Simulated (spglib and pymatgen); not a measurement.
**AlCuNi$_{6}$ in P4/mmm**

Space group P4/mmm (No. 123); a = b = 3.5428 Å, c = 7.0913 Å, α = β = γ = 90.00°

```
atom  site  symmetry       x       y       z
----  ----  --------  ------  ------  ------
Al      1a     4/mmm  0.0000  0.0000  0.0000
Cu      1b     4/mmm  0.0000  0.0000  0.5000
Ni      1c     4/mmm  0.5000  0.5000  0.0000
Ni      1d     4/mmm  0.5000  0.5000  0.5000
Ni      4i      2mm.  0.0000  0.5000  0.2506
```

In a 2×2×2 supercell of the conventional cell, repeated periodically, the Al atom at (0.0000, 0.0000, 0.0000) of the first cell is removed; no atom relaxes.

Problem. What space group results, and how do the sites split?

Solution. Tetragonal, point group 4/mmm (order 16, from 16), Pearson symbol tP63. Sites in one of the equivalent settings:

Space group P4/mmm (No. 123); a = 7.0855 Å, b = 7.0855 Å, c = 14.1826 Å, α = 90.00°, β = 90.00°, γ = 90.00°

```csv
atom,site,symmetry,x,y,z
Al,1b,4/mmm,0.0000,0.0000,0.5000
Al,2f,mmm.,0.0000,0.5000,0.0000
Al,2e,mmm.,0.0000,0.5000,0.5000
Al,1c,4/mmm,0.5000,0.5000,0.0000
Al,1d,4/mmm,0.5000,0.5000,0.5000
Cu,2g,4mm,0.0000,0.0000,0.2500
Cu,4i,2mm.,0.0000,0.5000,0.2500
Cu,2h,4mm,0.5000,0.5000,0.2500
Ni,4j,m.2m,0.2500,0.2500,0.0000
Ni,4k,m.2m,0.2500,0.2500,0.5000
Ni,8r,..m,0.2500,0.2500,0.2500
Ni,8s,.m.,0.0000,0.2500,0.1253
Ni,8s,.m.,0.0000,0.2500,0.3747
Ni,8t,.m.,0.2500,0.5000,0.1253
Ni,8t,.m.,0.2500,0.5000,0.3747
```

Coordinates from mp-1228938 of the Materials Project (computed, not measured). Worked out with spglib and pymatgen to 0.01 Å.
